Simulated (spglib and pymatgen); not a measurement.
SrHfN₂ in P4/nmm

```cif
data_Hf2N4Sr2
_chemical_formula_sum 'Sr2 Hf2 N4'
_space_group_name_H-M_alt 'P4/nmm :1'
_space_group_IT_number 129
_space_group_name_Hall 'P 4ab 2ab -1ab'
_cell_length_a 4.02121
_cell_length_b 4.02121
_cell_length_c 8.22139
_cell_angle_alpha 90.000
_cell_angle_beta 90.000
_cell_angle_gamma 90.000
loop_
_space_group_symop_operation_xyz
  'x, y, z'
  '-y+1/2, x+1/2, z'
  '-x, -y, z'
  'y+1/2, -x+1/2, z'
  'x+1/2, -y+1/2, -z'
  '-y, -x, -z'
  '-x+1/2, y+1/2, -z'
  'y, x, -z'
  '-x+1/2, -y+1/2, -z'
  'y, -x, -z'
  'x+1/2, y+1/2, -z'
  '-y, x, -z'
  '-x, y, z'
  'y+1/2, x+1/2, z'
  'x, -y, z'
  '-y+1/2, -x+1/2, z'
loop_
_atom_site_label
_atom_site_type_symbol
_atom_site_symmetry_multiplicity
_atom_site_Wyckoff_symbol
_atom_site_fract_x
_atom_site_fract_y
_atom_site_fract_z
_atom_site_occupancy
Sr1 Sr 2 c 0.00000 0.50000 0.14301 1
Hf1 Hf 2 c 0.50000 0.00000 0.40762 1
N1 N 2 b 0.50000 0.50000 0.50000 1
N2 N 2 c 0.50000 0.00000 0.16572 1
```

**Question.** What layers does a cut along (100) meet, and what is the surface unit cell?

**Answer.** Surface mesh 4.021 Å × 8.221 Å, angle 90.0°, area 33.06 Å². The stacking repeats (up to a lateral shift) every 4.021 Å. Layers (atoms within 0.1 Å grouped), per mesh:

| layer | height (Å) | atoms | gap to next (Å) |
|---|---|---|---|
| 1 | 0.00 | Hf N2 Sr | 2.01 |
| 2 | 2.01 | Hf N2 Sr | 2.01 |

The structure is the DFT-relaxed one (GGA, GGA+U or r2SCAN) of Materials Project entry mp-1029396. Analysis: spglib and pymatgen, 0.01 Å.
